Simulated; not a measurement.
# (AlSb)2(CdSe)1 [001] superlattice, started as zinc blende: phonons and vibrational spectra

Task: relax (AlSb)2(CdSe)1 [001] superlattice, started as zinc blende, then find its harmonic phonons.

Program: an electronic-structure code. Level of theory: DFT PBE, scalar-relativistic, plane waves, PAW. Results are calculated unless marked as measured.

The structure was built from a prototype and need not be the compound's stable phase.

## (1) Starting point

It takes space group Imm2 (No. 44, orthorhombic). Conventional cell: a = 4.320 Å, b = 4.320 Å, c = 18.330 Å, α = 90.00°, β = 90.00°, γ = 90.00°. Nearest to Al lie 2 Sb at 2.65 Å and 2 Se at 2.65 Å. Al has 4 Sb at 2.65 Å nearest. Nearest to Cd lie 2 Se at 2.65 Å and 2 Sb at 2.65 Å. Sb has 4 Al at 2.65 Å nearest. Nearest to Sb lie 2 Al at 2.65 Å and 2 Cd at 2.65 Å. Nearest to Se lie 2 Cd at 2.65 Å and 2 Al at 2.65 Å. Farther neighbours and most contacts between anions are not listed.

## (2) Coarse relaxation

The start is far from rest, so a relaxation with loose tolerances brings it close first.

input.yaml reads:

```yaml
crystal:
  lattice:
    - [3.055, 3.055, 0.0]
    - [-3.055, 3.055, 0.0]
    - [3.055, 0.0, 9.165]
  atoms:
    - { symbol: Al, position: [0.0, 0.0, 0.0] }
    - { symbol: Al, position: [0.333333, 0.666667, 0.333333] }
    - { symbol: Cd, position: [0.666667, 0.333333, 0.666667] }
    - { symbol: Sb, position: [0.416667, 0.083333, 0.166667] }
    - { symbol: Sb, position: [0.75, 0.75, 0.5] }
    - { symbol: Se, position: [0.083333, 0.416667, 0.833333] }
kpoints:
  mp_grid: { grid: [6, 6, 6] }
hamiltonian:
  xc: pbe
scf:
  occupations: { method: gaussian, width: 0.1 }
output:
  forces: true
  stress: true
  eigenvalues: true
relax:
  adjacent_minimum: "off"
  f_tol: 0.05
  max_steps: 80
  cell: { stress_tol: 0.5 }
```

Command:

```
$ dft run input.yaml --threads 4 --pin off --max-ram 14336MiB --backend cpu --events-out ev --progress --plain --runs-dir out
```

Numbers of over 12 decimals in the logs are rounded to 6 here.

What it wrote:

```text
[...]
- [3.113624, 3.113624, 0]
    - [-3.113099, 3.113099, 0]
    - [3.113362, 0.000262311, 9.293800]
  atoms:
    - { symbol: Al, position: [0.00139712, -0.00139712, -0.00279424] }
    - { symbol: Al, position: [0.335491, 0.664509, 0.329018] }
    - { symbol: Cd, position: [0.664774, 0.335226, 0.670451] }
    - { symbol: Sb, position: [0.420770, 0.079230, 0.158459] }
    - { symbol: Sb, position: [0.754747, 0.745253, 0.490505] }
    - { symbol: Se, position: [0.072820, 0.427180, 0.854361] }
[key lines of the parts left out:]
SCF converged after 6 iterations
Free energy (F): -27769.207116 eV
Fermi energy:    6.894064 eV
P = ⅓ Tr σ = 0.0213 GPa (0.213 kbar)
```

Run time: 51 s. Hardware: 4 threads of Arm Neoverse V1, shared host; peak memory 0.69 GiB; 3.3 min of CPU time.

Relaxation path:

| step | energy less that of the first step (eV) | largest force component (eV/Å) | pressure (GPa) | volume (Å³) |
| --- | --- | --- | --- | --- |
| 1 | 0.0000 | 1.3872 | 3.02 | 171.07 |
| 2 | -0.2478 | 0.4574 | 0.05 | 179.91 |
| 3 | -0.2654 | 0.1098 | 0.08 | 179.90 |
| 4 | -0.2667 | 0.0208 | 0.02 | 180.17 |
| 5* | -0.2687 | 0.0207 | 0.02 | 180.17 |

Relaxation steps marked * repeat the geometry before them on a plane-wave basis chosen anew for their cell, so energy and pressure can jump there.

The run keeps the 4 symmetry operations that it works with, so distortions that break them were not tested.

| conventional cell, symmetrised | before | after | change |
| --- | --- | --- | --- |
| a (Å) | 4.320 | 4.403 | +1.9 % |
| b (Å) | 4.320 | 4.403 | +1.9 % |
| c (Å) | 18.330 | 18.588 | +1.4 % |
| volume (Å³/atom) | 28.51 | 30.03 | +5.3 % |

The atoms that moved most (Å, as changes of fractional coordinates times the final cell):

| atom | dx | dy | dz | length |
| --- | --- | --- | --- | --- |
| Se6 | 0.000 | 0.000 | 0.195 | 0.195 |
| Sb5 | 0.000 | 0.000 | -0.088 | 0.088 |
| Sb4 | 0.000 | 0.000 | -0.076 | 0.076 |
| Al2 | 0.000 | 0.000 | -0.040 | 0.040 |
| Cd3 | 0.000 | 0.000 | 0.035 | 0.035 |
| Al1 | 0.000 | 0.000 | -0.026 | 0.026 |

Numbers from this step:

| Quantity | Value |
| --- | --- |
| pressure | 0.02135 GPa |
| volume per atom | 30.03 Å³ |
| gap on the k-mesh | 0 eV |

In this step the volume went from 28.51 to 30.03 Å³/atom.

## (3) Bringing the structure to rest

Harmonic phonons are second derivatives at a point where the forces vanish, and they are wanted at zero stress, so atoms and cell are relaxed first.

input.yaml reads:

```yaml
crystal:
  lattice:
    - [3.1136238631, 3.1136238631, 0.0]
    - [-3.1130992418, 3.1130992418, 0.0]
    - [3.1133615525, 0.0002623107, 9.2938004941]
  atoms:
    - { symbol: Al, position: [0.0013971189, -0.0013971189, -0.0027942378] }
    - { symbol: Al, position: [0.3354911202, 0.6645088798, 0.3290177596] }
    - { symbol: Cd, position: [0.6647744056, 0.3352255944, 0.6704511888] }
    - { symbol: Sb, position: [0.4207703386, 0.0792296614, 0.1584593228] }
    - { symbol: Sb, position: [0.7547473396, 0.7452526604, 0.4905053209] }
    - { symbol: Se, position: [0.0728196772, 0.4271803228, 0.8543606457] }
kpoints:
  mp_grid: { grid: [8, 8, 8] }
hamiltonian:
  xc: pbe
scf:
  occupations: { method: gaussian, width: 0.1 }
output:
  forces: true
  stress: true
  eigenvalues: true
  write_density: true
  write_potential: true
  elf: true
  volumetric_format: npy
relax:
  adjacent_minimum: "off"
  f_tol: 0.005
  max_steps: 80
  cell: { stress_tol: 0.05 }
```

What it wrote:

```text
[...]
Crystal: 6 atoms, lattice volume = 180.170 Å³
Basis set: ecut = 420 eV, 3575 PW (Γ), exchange–correlation on 60×60×144 points (8 copies of the dense FFT grid, shifted against one another)
Bands: 44, of which v1, the nominal top of the filled ones, is band 36 counted from 1 (35 counted from 0)
Symmetry: 4 space group operations
[...]
k-points: 95 of 512 (time reversal used)
[...]
SCF iter   1: F=—  HF=-27769.219290 eV  |F-HF|=—  |Δ(HF+E_count)|=         —  Δρ=1.83e-3  dr2=1.78e-2  ethr=1.77e-3  ⟨swp⟩=7.8  Hψ=17176  notcnv=0  defer=1
[...]
SCF iter   7: F=-27769.218137 eV  HF=-27769.218137 eV  |F-HF|=2.00e-8  |Δ(HF+E_count)|=   6.37e-8  Δρ=3.68e-6  dr2=2.71e-8  ethr=1.39e-10  ⟨swp⟩=14.7  Hψ=31025  notcnv=0
SCF 1 converged in 7 iterations: F = -27769.218137 eV  dr2 = 2.71e-8
[...]
relax step   1: F+E_penalty+E_count = -27769.21813669 eV  Δ(F+E_penalty+E_count) = +0.000e0 eV  max|allowed force component| = 2.322e-2 eV/Å  Δτ_max = 0.0000 Å  P = +0.015 GPa  Ω = 180.170 Å³  (7 SCF iters, dr2 threshold 1.00e-7 eV, accepted)
Crystal: 6 atoms, lattice volume = 180.286 Å³
[...]
SCF iter   5: F=-27769.218187 eV  HF=-27769.218187 eV  |F-HF|=3.50e-9  |Δ(HF+E_count)|=   1.41e-7  Δρ=3.17e-6  dr2=1.90e-8  ethr=4.68e-11  ⟨swp⟩=8.1  Hψ=29293  notcnv=0
SCF 2 converged in 5 iterations: F = -27769.218187 eV  dr2 = 1.90e-8
relax step   2: F+E_penalty+E_count = -27769.21818653 eV  Δ(F+E_penalty+E_count) = -4.983e-5 eV  max|allowed force component| = 1.673e-2 eV/Å  Δτ_max = 0.0067 Å  P = -0.003 GPa  Ω = 180.286 Å³  energy of the carried Pulay correction = -2.259e-5 eV  (5 SCF iters, dr2 threshold 3.37e-8 eV, accepted)
Crystal: 6 atoms, lattice volume = 180.267 Å³
[...]
SCF iter   5: F=-27769.218236 eV  HF=-27769.218236 eV  |F-HF|=3.22e-9  |Δ(HF+E_count)|=   6.28e-8  Δρ=1.47e-6  dr2=5.79e-9  ethr=2.43e-11  ⟨swp⟩=7.7  Hψ=27133  notcnv=0
SCF 3 converged in 5 iterations: F = -27769.218236 eV  dr2 = 5.79e-9
relax step   3: F+E_penalty+E_count = -27769.21823554 eV  Δ(F+E_penalty+E_count) = -4.901e-5 eV  max|allowed force component| = 1.466e-3 eV/Å  Δτ_max = 0.0026 Å  P = -0.000 GPa  Ω = 180.267 Å³  energy of the carried Pulay correction = -1.886e-5 eV  (5 SCF iters, dr2 threshold 1.75e-8 eV, accepted)
[...]
SCF iter   1: F=—  HF=-27769.218181 eV  |F-HF|=—  |Δ(HF+E_count)|=         —  Δρ=2.55e-6  dr2=1.28e-8  ethr=2.61e-7  ⟨swp⟩=3.5  Hψ=27325  notcnv=0
eigensolver tolerance schedule: the retry pair's looser diagonalisation over-reported the residual by 14630.06 of it (diagonalisation noise at an unbounded share of the residual, at the tolerance the schedule requests for it); recorded, not acted on — ethr = c·dr2/N_el stays at c = 1.0e-1
SCF iter   2: F=—  HF=-27769.218257 eV  |F-HF|=—  |Δ(HF+E_count)|=   7.60e-5  Δρ=2.53e-6  dr2=1.53e-8  ethr=1.78e-11  ⟨swp⟩=3.5  Hψ=9328  notcnv=0
[...]
SCF iter   6: F=-27769.218257 eV  HF=-27769.218257 eV  |F-HF|=1.09e-11  |Δ(HF+E_count)|=  1.82e-11  Δρ=4.13e-8  dr2=2.78e-12  ethr=1.00e-12  ⟨swp⟩=6.0  Hψ=17519  notcnv=0
SCF 4 converged in 6 iterations: F = -27769.218257 eV  dr2 = 2.78e-12
relax step   4: F+E_penalty+E_count = -27769.21825733 eV  Δ(F+E_penalty+E_count) = -2.179e-5 eV  max|allowed force component| = 1.453e-3 eV/Å  Δτ_max = 0.0000 Å  P = -0.000 GPa  Ω = 180.267 Å³  stress off target by 4.41e-3 GPa  SCF on the basis re-selected at this cell (its energy is not comparable with the rows above)  (6 SCF iters)
[...]
SCF converged after 6 iterations
Free energy (F): -27769.218257 eV
[...]
Internal energy: -27769.213569 eV  (E = F + TS)
E sigma→0 (E₀):  -27769.215913 eV
Entropy (-TS):   -0.004688 eV (-0.781 meV/atom)
Fermi energy:    6.889358 eV
[...]
--- Forces (eV/Å), atoms counted from 1 ---
  atom   1  Al     0.00000000     0.00000000     0.00047214
  atom   2  Al    -0.00000000    -0.00000000    -0.00043689
  atom   3  Cd     0.00000000     0.00000000     0.00058296
  atom   4  Sb     0.00000000     0.00000000     0.00070991
  atom   5  Sb     0.00000000     0.00000000     0.00012368
  atom   6  Se    -0.00000000    -0.00000000    -0.00145362
  max |Σ_I F_I| component: 1.82e-6 eV/Å
--- Stress (GPa, compression-positive) ---
       -0.002488       0.000824       0.000000
        0.000824      -0.002488       0.000000
        0.000000       0.000000       0.004412
  P = ⅓ Tr σ = -0.0002 GPa (-0.002 kbar)
--- Band table (eV; the first three rows and the last of 95) ---
  k-point 0: bands = [... 32 lower, 4.9616, 5.8195, 6.1114, 6.6488, 6.8196, 7.9387, 8.0664, 8.8645, ... 4 higher]
  k-point 1: bands = [... 32 lower, 4.9775, 5.5529, 6.0651, 6.7847, 6.8583, 7.9311, 8.1200, 8.8626, ... 4 higher]
  k-point 2: bands = [... 32 lower, 5.0177, 5.0685, 5.9429, 6.7012, 7.1423, 7.9370, 8.2559, 8.8879, ... 4 higher]
  k-point 94: bands = [... 32 lower, 3.9093, 3.9236, 4.3033, 4.6489, 8.3137, 8.3775, 8.4329, 8.9142, ... 4 higher]
--- Relaxed structure (3 steps of the walk, 3 accepted, 1 SCFs on fresh bases) ---
[...]
cell:  # Å, volume = 180.2667 Å³
    - [3.112967, 3.112967, -1.6747506517387145e-11]
    - [-3.112194, 3.112194, -9.598759826063159e-17]
    - [3.112581, 0.000386836, 9.303456]
  atoms:
    - { symbol: Al, position: [0.00139586, -0.00139586, -0.00279172] }
    - { symbol: Al, position: [0.335482, 0.664518, 0.329037] }
    - { symbol: Cd, position: [0.664998, 0.335002, 0.670004] }
    - { symbol: Sb, position: [0.420659, 0.079341, 0.158681] }
    - { symbol: Sb, position: [0.754794, 0.745206, 0.490413] }
    - { symbol: Se, position: [0.072671, 0.427329, 0.854658] }
```

It took 91 s on 4 threads; peak memory 0.9 GiB; 5.9 min of CPU time.

The steps of the relaxation:

| step | energy less that of the first step (eV) | largest force component (eV/Å) | pressure (GPa) | volume (Å³) |
| --- | --- | --- | --- | --- |
| 1 | 0.0000 | 0.0232 | 0.01 | 180.17 |
| 2 | 0.0000 | 0.0167 | 0.00 | 180.29 |
| 3 | -0.0001 | 0.0015 | 0.00 | 180.27 |
| 4* | -0.0001 | 0.0015 | 0.00 | 180.27 |

Relaxation steps marked * repeat the geometry before them on a plane-wave basis chosen anew for their cell, so energy and pressure can jump there.

Forces are held to the 4 operations that the run works with; a distortion that breaks them can't arise in this run.

| conventional cell, symmetrised | before | after | change |
| --- | --- | --- | --- |
| a (Å) | 4.403 | 4.401 | -0.0 % |
| b (Å) | 4.403 | 4.402 | -0.0 % |
| c (Å) | 18.588 | 18.607 | +0.1 % |
| volume (Å³/atom) | 30.03 | 30.04 | +0.1 % |

Final coordinates:

```cif
data_structure
_symmetry_space_group_name_H-M 'P 1'
_symmetry_Int_Tables_number 1
_cell_length_a 4.4024
_cell_length_b 4.4013
_cell_length_c 9.8103
_cell_angle_alpha 102.963
_cell_angle_beta 77.034
_cell_angle_gamma 90.000
_cell_volume 180.27
loop_
_atom_site_label
_atom_site_type_symbol
_atom_site_fract_x
_atom_site_fract_y
_atom_site_fract_z
_atom_site_occupancy
Al1 Al 0.00140 0.99860 0.99721 1
Al2 Al 0.33548 0.66452 0.32904 1
Cd3 Cd 0.66500 0.33500 0.67000 1
Sb4 Sb 0.42066 0.07934 0.15868 1
Sb5 Sb 0.75479 0.74521 0.49041 1
Se6 Se 0.07267 0.42733 0.85466 1
```

Numbers from this step:

* pressure: -1.88e-4 GPa
* volume per atom: 30.04 Å³

ELF in the ac plane of the conventional cell at fractional y = 0.000, with atoms of Al and Cd and Sb and Se within 0.2 Å of it. It is the smooth field of the valence electrons, not physical close to the nuclei.

Ten even steps from '0' (0.01) to '9' (0.88), each cell a mean:
```
88764100025788
36887310158874
78863222225888
54323578642245
00123466532100
00011222221100
00000011000000
22100000000012
55442100013455
01345421355420
01368865787521
56799622389975
33454211135543
00011222221000
00000000000000
33210000000123
55543100024555
01345421355421
01368865787420
45799521379865
23444211134433
00012344432100
00000111100000
43210000000123
```
Columns run along a (4.4 Å), rows up along c (18.6 Å), edges of the conventional cell, whose origin can differ from the input's. Atoms in or near the plane, at fractional coordinates: Al at (0.50, 0.50), Al at (0.50, 0.16), Cd at (0.50, 0.84), Sb at (0.00, 0.58), Sb at (0.00, 0.25), Se at (0.00, 0.93).

Electrostatic potential energy in the ac plane of the conventional cell at fractional y = 0.000, with atoms of Al and Cd and Sb and Se within 0.2 Å of it. With pseudopotentials it is smooth inside the atoms' cores, unlike the true potential.

Ten even steps from '0' (-20 eV) to '9' (11 eV), each cell a mean:
```
44689999999854
64268999998325
33578655678643
99874000025899
99985200136899
99999887889999
99999999999999
99999999999999
56789999999875
00158999987300
00157766776300
56775345336776
99985334336899
99998777788999
99999999999999
99999999999999
66899999999876
00158999997300
00157776777300
56775345336776
99985344347899
99998877789999
99999999999999
99999999999999
```
Columns run along a (4.4 Å; values clipped at the 3rd and 97th percentile), rows up along c (18.6 Å), edges of the conventional cell, whose origin can differ from the input's. Atoms in or near the plane, at fractional coordinates: Al at (0.50, 0.50), Al at (0.50, 0.16), Cd at (0.50, 0.84), Sb at (0.00, 0.58), Sb at (0.00, 0.25), Se at (0.00, 0.93).

Valence density in the ac plane of the conventional cell at fractional y = 0.000, with atoms of Al and Cd and Sb and Se within 0.2 Å of it. It is the smooth field of the valence electrons, not physical close to the nuclei.

Ten steps, logarithmic in the rise over the least value, from '_' (0 e/Å³) to '@' (27 e/Å³), each cell a mean:
```
----....______________..::--
@@##==::..__________..::++@@
**==::......::--::....::--++
........--**%%@@##++::..__..
______..::++####**==..______
__________........__________
____________________________
____________________________
::....__________________....
%%**--::..__________..::++##
##**--::......__......::==##
::..........______..........
____________________________
____________________________
____________________________
____________________________
::....__________________....
##**--::..__________..::==##
##**--::....____......::++##
::..........______..........
____________________________
____________________________
____________________________
____________________________
```
Columns run along a (4.4 Å), rows up along c (18.6 Å), edges of the conventional cell, whose origin can differ from the input's. Atoms in or near the plane, at fractional coordinates: Al at (0.50, 0.50), Al at (0.50, 0.16), Cd at (0.50, 0.84), Sb at (0.00, 0.58), Sb at (0.00, 0.25), Se at (0.00, 0.93).

In this step the volume went from 30.03 to 30.04 Å³/atom.

## (4) Relaxing to small forces for the phonons

Phonons need a cell at rest on their own settings, so the relaxation is repeated with tight tolerances on forces and stress on the k mesh and occupations of the first response run.

input.yaml reads:

```yaml
crystal:
  lattice:
    - [3.1129674933, 3.1129674933, 0.0]
    - [-3.1121938206, 3.1121938206, 0.0]
    - [3.112580657, 0.0003868364, 9.3034562006]
  atoms:
    - { symbol: Al, position: [0.001395861, -0.001395861, -0.0027917219] }
    - { symbol: Al, position: [0.3354817286, 0.6645182714, 0.3290365427] }
    - { symbol: Cd, position: [0.6649981566, 0.3350018434, 0.6700036867] }
    - { symbol: Sb, position: [0.4206594308, 0.0793405692, 0.1586811385] }
    - { symbol: Sb, position: [0.7547936446, 0.7452063554, 0.4904127108] }
    - { symbol: Se, position: [0.0726711784, 0.4273288216, 0.8546576432] }
kpoints:
  mp_grid: { grid: [8, 8, 8] }
hamiltonian:
  xc: pbe
scf:
  occupations: { method: methfessel_paxton, width: 0.2 }
output:
  forces: true
  stress: true
  eigenvalues: true
relax:
  adjacent_minimum: "off"
  f_tol: 0.001
  max_steps: 60
  cell: { stress_tol: 0.01 }
```

What it wrote:

```text
[...]
Crystal: 6 atoms, lattice volume = 180.267 Å³
Basis set: ecut = 420 eV, 3575 PW (Γ), exchange–correlation on 60×60×144 points (8 copies of the dense FFT grid, shifted against one another)
Bands: 44, of which v1, the nominal top of the filled ones, is band 36 counted from 1 (35 counted from 0)
Symmetry: 4 space group operations
[...]
- [-3.112013, 3.112013, 9.549121724349754e-17]
    - [3.112366, 0.000352491, 9.304727]
  atoms:
    - { symbol: Al, position: [0.00139414, -0.00139414, -0.00278828] }
    - { symbol: Al, position: [0.335491, 0.664509, 0.329018] }
    - { symbol: Cd, position: [0.664986, 0.335014, 0.670029] }
    - { symbol: Sb, position: [0.420658, 0.079342, 0.158685] }
    - { symbol: Sb, position: [0.754791, 0.745209, 0.490417] }
    - { symbol: Se, position: [0.072680, 0.427320, 0.854640] }
[key lines of the parts left out:]
SCF converged after 6 iterations
Free energy (F): -27769.216791 eV
Fermi energy:    6.902245 eV
P = ⅓ Tr σ = 0.0000 GPa (0.000 kbar)
```

The job ended after 79 s (4 threads; peak memory 0.91 GiB; 5.2 min of CPU time).

Little changed from the start: no atom moved by 0.005 Å and no cell edge by 0.1 %.

Numbers from this step:

| Item | Value |
| --- | --- |
| pressure | 2.64e-5 GPa |

The largest force component left is 0.28 meV/Å and the pressure is 0.000 GPa, within the tolerances set. The cell now holds 30.04 Å³/atom.

(Part 1 of 2 ends here.)

[Logs are printed without paths, hosts, clocks, repeated set-up lines and the standing remarks that a program may print on its own settings, such as how far it seeks lower states.]

[Hosts, paths, dates, database ids (printed as entryN), source tags and the programs' standing remarks are cut or masked in the printed files.]
